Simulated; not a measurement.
# A hypothetical structure for TaTl3, part 2 of 2

This structure for TaTl3 is made up. Its elements were placed in a known structure type with a cell scaled to their sizes. What cell does the guess relax to, and how far off was it?

DFT, PBE, plane-wave PAW, files of the set soft_1, scalar-relativistic, no spin, cell and ions relaxed at zero pressure; PAW set soft_1 (the session's first sound run).

So far: Starting point; Relaxation of the guess. The relaxed cell has a, b, c = 3.154, 5.476, 5.568 Å (conventional setting).

### Step 3. Electronic structure of the relaxed cell

With the geometry fixed, one more self-consistent run, with a narrower smearing and the mesh shown in its input, gives the bands, and its pressure, and its forces where symmetry allows any, show how far the geometry depends on these settings.

This step: DFT, PBE, plane-wave PAW, files of the set soft_1, scalar-relativistic, no spin, bands and density of states at the relaxed cell; PAW set soft_1.

input.yaml reads:

```yaml
crystal:
  lattice:
    - [3.1537128706, 0.0, 0.0]
    - [0.0, 5.4758033499, 0.0]
    - [0.0, 0.0, 5.5682426623]
  atoms:
    - { symbol: Tl, position: [0.5, 0.5, 0.8586017492] }
    - { symbol: Tl, position: [0.0, 0.5, 0.3417939856] }
    - { symbol: Tl, position: [0.5, 0.0, 0.4940318647] }
    - { symbol: Ta, position: [0.0, 0.0, -0.0039275996] }
kpoints:
  mp_grid: { grid: [10, 6, 6] }
  band_path:
    path:
      - [[0.0, 0.0, 0.0], [0.5, 0.0, 0.0], [0.5, 0.5, 0.0], [0.0, 0.5, 0.0], [0.0, 0.0, 0.0], [0.0, 0.0, 0.5], [0.5, 0.0, 0.5], [0.5, 0.5, 0.5], [0.0, 0.5, 0.5], [0.0, 0.0, 0.5]]
      - [[0.0, 0.5, 0.0], [0.0, 0.5, 0.5]]
      - [[0.5, 0.0, 0.5], [0.5, 0.0, 0.0]]
      - [[0.5, 0.5, 0.0], [0.5, 0.5, 0.5]]
    npoints: 6
scf:
  occupations: { method: fermi_dirac, width: 0.03 }
  n_extra_bands: 8
hamiltonian:
  xc: pbe
  pseudopotentials: { kind: paw, paw: { folder: soft_1 } }
output:
  forces: true
  stress: true
  write_bands: true
  dos: { projected: true }
  write_density: true
  write_potential: true
  elf: true
  volumetric_format: npy
```

Command:

```sh
dft run input.yaml --threads 4 --pin off --max-ram 10240MiB --backend cpu --events-out ev --progress --plain --runs-dir out
```

Numbers of over 12 decimals in the logs are rounded to 6 here.

What it wrote:

```text
[...]
Crystal: 4 atoms, lattice volume = 96.159 Å³
Basis set: ecut = 420 eV, 1871 PW (Γ), exchange–correlation on 48×80×80 points (8 copies of the dense FFT grid, shifted against one another)
Bands: 34, of which v1, the nominal top of the filled ones, is band 26 counted from 1 (25 counted from 0)
Symmetry: 4 space group operations
[...]
k-points: 96 of 360 (time reversal used)
[...]
SCF iter   1: F=—  HF=-44270.361964 eV  |F-HF|=—  |Δ(HF+E_count)|=         —  Δρ=3.03e-2  dr2=2.19e0  ethr=3.10e-3  ⟨swp⟩=6.6  Hψ=14147  notcnv=0
[...]
SCF iter   8: F=-44269.832455 eV  HF=-44269.832455 eV  |F-HF|=1.71e-8  |Δ(HF+E_count)|=   6.64e-8  Δρ=4.34e-6  dr2=3.41e-8  ethr=1.92e-10  ⟨swp⟩=12.3  Hψ=21631  notcnv=0
SCF 1 converged in 8 iterations: F = -44269.832455 eV  dr2 = 3.41e-8
[...]
NSCF: frozen V_eff on 76 k-points
SCF converged after 8 iterations
Free energy (F): -44269.832455 eV
[...]
Internal energy: -44269.826614 eV  (E = F + TS)
E sigma→0 (E₀):  -44269.829535 eV
Entropy (-TS):   -0.005841 eV (-1.460 meV/atom)
Fermi energy:    13.448439 eV
[...]
--- Forces (eV/Å), atoms counted from 1 ---
  atom   1  Tl     0.00000000     0.00000000     0.03692163
  atom   2  Tl    -0.00000000     0.00000000     0.00618418
  atom   3  Tl     0.00000000     0.00000000     0.01115907
  atom   4  Ta     0.00000000     0.00000000    -0.05423915
  max |Σ_I F_I| component: 2.57e-5 eV/Å
--- Stress (GPa, compression-positive) ---
        0.047313       0.000000      -0.000000
        0.000000      -0.027216       0.000000
       -0.000000       0.000000      -0.026068
  P = ⅓ Tr σ = -0.0020 GPa (-0.020 kbar)
--- Band table (eV; the first three rows and the last of 96) ---
  k-point 0: bands = [... 22 lower, 10.2485, 10.2947, 12.0913, 12.5941, 14.3849, 15.4481, 15.4864, 15.5321, ... 4 higher]
  k-point 1: bands = [... 22 lower, 10.3065, 11.0591, 11.9654, 12.5837, 13.7265, 15.3793, 15.5303, 15.7840, ... 4 higher]
  k-point 2: bands = [... 22 lower, 10.4264, 10.7046, 12.1654, 12.5673, 14.3670, 15.1859, 15.5147, 15.5267, ... 4 higher]
  k-point 95: bands = [... 22 lower, 10.3895, 10.8816, 10.9957, 12.5209, 13.2166, 14.1516, 14.4603, 14.5139, ... 4 higher]
```

The job ended after 7.8 s (4 threads of Intel Xeon at 2.60GHz (Ice Lake), shared host; peak memory 0.61 GiB).

Numbers from this step:

```
free energy             : -44269.8325 eV
energy at zero smearing : -44269.8295 eV
smearing term TS        : 0.005841 eV
Fermi energy            : 13.45 eV
pressure                : -0.001990 GPa
```

From bands.tsv, the bands that come nearest the Fermi level along the path, at its corners, in eV from the Fermi level:

| point | band 23 | band 24 | band 25 | band 26 | band 27 | band 28 | band 29 | band 30 |
| --- | --- | --- | --- | --- | --- | --- | --- | --- |
| Γ | -3.20 | -3.15 | -1.36 | -0.85 | 0.94 | 2.00 | 2.04 | 2.08 |
| X | -2.11 | -2.04 | -1.92 | -0.80 | 0.13 | 1.22 | 1.76 | 2.51 |
| S | -3.56 | -2.19 | -0.92 | -0.40 | 0.27 | 0.59 | 1.40 | 2.03 |
| Y | -3.06 | -2.95 | -1.48 | -1.12 | 1.41 | 1.78 | 2.07 | 2.10 |
| Γ | -3.20 | -3.15 | -1.36 | -0.85 | 0.94 | 2.00 | 2.04 | 2.08 |
| Z | -3.28 | -2.96 | -1.24 | -0.89 | 1.62 | 1.65 | 1.90 | 2.08 |
| U | -3.63 | -1.80 | -0.76 | -0.11 | 0.26 | 0.63 | 1.32 | 1.73 |
| R | -3.06 | -2.57 | -2.45 | -0.93 | -0.23 | 0.70 | 1.01 | 1.07 |
| T | -5.34 | -1.23 | -0.93 | 0.20 | 1.72 | 1.80 | 3.20 | 3.81 |
| Z | -3.28 | -2.96 | -1.24 | -0.89 | 1.62 | 1.65 | 1.90 | 2.08 |
| Y | -3.06 | -2.95 | -1.48 | -1.12 | 1.41 | 1.78 | 2.07 | 2.10 |
| T | -5.34 | -1.23 | -0.93 | 0.20 | 1.72 | 1.80 | 3.20 | 3.81 |
| U | -3.63 | -1.80 | -0.76 | -0.11 | 0.26 | 0.63 | 1.32 | 1.73 |
| X | -2.11 | -2.04 | -1.92 | -0.80 | 0.13 | 1.22 | 1.76 | 2.51 |
| S | -3.56 | -2.19 | -0.92 | -0.40 | 0.27 | 0.59 | 1.40 | 2.03 |
| R | -3.06 | -2.57 | -2.45 | -0.93 | -0.23 | 0.70 | 1.01 | 1.07 |

Counts of states for the cell as run, both spins, by energy window (eV from the Fermi level): Near the top, bands beyond those computed are missing, so counts there can be too low.

| from | to | total |
| --- | --- | --- |
| -8 | -7 | 1.00 |
| -7 | -6 | 1.06 |
| -6 | -5 | 1.26 |
| -5 | -4 | 1.31 |
| -4 | -3 | 0.61 |
| -3 | -2 | 1.79 |
| -2 | -1 | 2.80 |
| -1 | 0 | 2.70 |
| 0 | 1 | 2.57 |
| 1 | 2 | 4.23 |
| 2 | 3 | 2.29 |
| 3 | 4 | 2.02 |

Below -8 eV lie 39.4 more states.

Force by atom:

```tsv
atom	x (eV/Å)	y (eV/Å)	z (eV/Å)	size
Tl1	0.0000	0.0000	0.0369	0.0369
Tl2	0.0000	0.0000	0.0062	0.0062
Tl3	0.0000	0.0000	0.0112	0.0112
Ta4	0.0000	0.0000	-0.0542	0.0542
```

Electrostatic potential energy in the ac plane at fractional y = 0.000, with atoms of Tl and Ta within 0.2 Å of it. With pseudopotentials it is smooth inside the atoms' cores, unlike the true potential.

Ten even steps from '_' (-47 eV) to '@' (15 eV):
```
______::++##%%@@@@@@%%##++::____
____..--++##@@@@@@@@@@##++--..__
..::--++##%%@@@@@@@@@@%%##++--::
====++##%%@@@@@@@@@@@@@@%%##++==
######%%%%@@@@@@@@@@@@@@%%%%####
%%%%%%@@@@@@@@@@@@@@@@@@@@@@%%%%
@@@@@@@@@@@@@@@@@@@@@@@@@@@@@@@@
@@@@@@@@@@@@@@@@@@@@@@@@@@@@@@@@
@@@@@@@@@@@@%%######%%@@@@@@@@@@
@@@@@@@@%%##**++==++**##%%@@@@@@
@@@@@@%%##++----::----++##%%@@@@
@@@@@@%%++--::::::::::--++%%@@@@
@@@@@@##==::::::--::::::==##@@@@
@@@@%%##==::::------::::==##%%@@
@@@@@@##==::::------::::==##@@@@
@@@@@@##++--::::::::::--++##@@@@
@@@@@@%%**==--::::::--==**%%@@@@
@@@@@@@@%%**++==--==++**%%@@@@@@
@@@@@@@@@@%%####**####%%@@@@@@@@
@@@@@@@@@@@@@@@@%%@@@@@@@@@@@@@@
@@@@@@@@@@@@@@@@@@@@@@@@@@@@@@@@
%%%%@@@@@@@@@@@@@@@@@@@@@@@@@@%%
####%%%%@@@@@@@@@@@@@@@@@@%%%%##
==++**##%%@@@@@@@@@@@@@@%%##**++
::::--++##%%@@@@@@@@@@%%##++--::
____..--**%%@@@@@@@@@@%%**--..__
______::++##%%@@@@@@%%##++::____
______..==##%%@@@@@@%%##==..____
```
Columns run along a (3.2 Å; values clipped at the 3rd and 97th percentile), rows up along c (5.6 Å). Atoms in or near the plane, at fractional coordinates: Tl at (0.50, 0.49), Ta at (0.00, 0.00).

ELF in the ac plane at fractional y = 0.000, with atoms of Tl and Ta within 0.2 Å of it. It is the smooth field of the valence electrons, not physical close to the nuclei.

Ten even steps from '_' (0.00) to '@' (0.80):
```
..--%%@@%%++==++**++==++%%@@%%--
##%%@@@@**----++**++----**@@@@%%
@@@@%%**--::--==++==--::--**%%@@
%%%%**--....--==++==--....--**%%
====::....::--==++==--::....::==
::::::::::--====++====--::::::::
--::----==================----::
----==========================--
================================
----==========================--
------======--::::::--======----
::----====--::______::--====----
::::--====::__________::====--::
::::--====::____..____::====--::
::::--====::__________::====--::
::::--====--..______..--====--::
::----======--::..::--======----
------==========--==========----
----==========================--
------======================----
::::----==================----::
::::::::--====++++++====--::::::
----::....::==++++++==::....::--
####++::..::--++**++--::..::++##
@@@@%%++--::--++**++--::--++%%@@
%%%%@@%%**----++**++----**%%@@%%
::==%%@@%%++==**##**==++%%@@%%==
__..##@@%%++==******==++%%@@##..
```
Columns run along a (3.2 Å), rows up along c (5.6 Å). Atoms in or near the plane, at fractional coordinates: Tl at (0.50, 0.49), Ta at (0.00, 0.00).

Valence density in the ac plane at fractional y = 0.000, with atoms of Tl and Ta within 0.2 Å of it. It is the smooth field of the valence electrons, not physical close to the nuclei.

Ten even steps from '_' (0.1 e/Å³) to '@' (7.0 e/Å³):
```
++****==::______________::==****
****++--..______________..--++**
++==--..__________________..--==
::::..______________________..::
________________________________
________________________________
________________________________
________________________________
________________________________
____________..........__________
__________..::------::..________
________..::==++**++==::..______
________..--++##%%##++--..______
________::==**%%@@%%**==::______
________::==**%%@@%%**==::______
________..--==******==--..______
__________::--======--::________
__________....::::::....________
________________..______________
________________________________
________________________________
________________________________
________________________________
......______________________....
====::..__________________..::==
****++::..______________..::++**
++****==::______________::==****
==++**++::______________::++**++
```
Columns run along a (3.2 Å), rows up along c (5.6 Å). Atoms in or near the plane, at fractional coordinates: Tl at (0.50, 0.49), Ta at (0.00, 0.00).

### Step 4. Outcome

```json
{
  "space group, relaxed": "Pmm2",
  "conventional cell": "a = 3.154, b = 5.476, c = 5.568 Å; α = 90.0°, β = 90.0°, γ = 90.0°",
  "volume per atom": "24.04 Å³ (guess 24.62)"
}
```

TaTl3 relaxes to Pmm2 with a = 3.154, b = 5.476 and c = 5.568 Å. The guessed volume was 2 % too large. The space group Pmm2 was held in the relaxation, so the end point is a stationary structure within it and may be a saddle against distortions or other arrangements. Bands cross the Fermi level, so it is a metal or semimetal at this level. On the 10×6×6 mesh with the narrower smearing (relaxed on 8×5×5) the largest force component is 0.054 eV/Å and the largest stress component is 0.047 GPa, against the relaxation's thresholds of 0.015 eV/Å and 0.05 GPa. The cutoff wasn't tested. Spin-orbit coupling is left out, which can matter for elements this heavy. No dispersion term is used, so weakly bound directions may come out too long. The runs have no spin, and magnetism wasn't tested. Nothing here tests whether the compound is stable against decomposition.

[Logs are printed without paths, hosts, clocks, repeated set-up lines and the standing remarks that a program may print on its own settings, such as how far it seeks lower states.]

[Hosts, paths, dates, database ids (printed as entryN), source tags and the programs' standing remarks are cut or masked in the printed files.]
